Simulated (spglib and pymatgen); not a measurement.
## ZrPt3 in Pm-3m

```cif
data_Pt3Zr
_chemical_formula_sum 'Zr1 Pt3'
_space_group_name_H-M_alt 'Pm-3m'
_space_group_IT_number 221
_space_group_name_Hall '-P 4 2 3'
_cell_length_a 4.02497
_cell_length_b 4.02497
_cell_length_c 4.02497
_cell_angle_alpha 90.000
_cell_angle_beta 90.000
_cell_angle_gamma 90.000
loop_
_atom_site_label
_atom_site_type_symbol
_atom_site_symmetry_multiplicity
_atom_site_Wyckoff_symbol
_atom_site_fract_x
_atom_site_fract_y
_atom_site_fract_z
_atom_site_occupancy
Zr1 Zr 1 a 0.00000 0.00000 0.00000 1
Pt1 Pt 3 c 0.00000 0.50000 0.50000 1
```

Decompose the zone-centre vibrations into irreducible representations and say which are IR or Raman active.

Point group m-3m, 4 atoms in the primitive cell, 12 modes. Γ = 3T1u + T2u. Acoustic: T1u. IR active: 2T1u. Raman active: none. Silent: T2u. (Labels as in phonopy's character tables, standard setting.)

Coordinates from mp-30858 of the Materials Project (computed, not measured). Worked out with spglib and pymatgen to 0.01 Å.
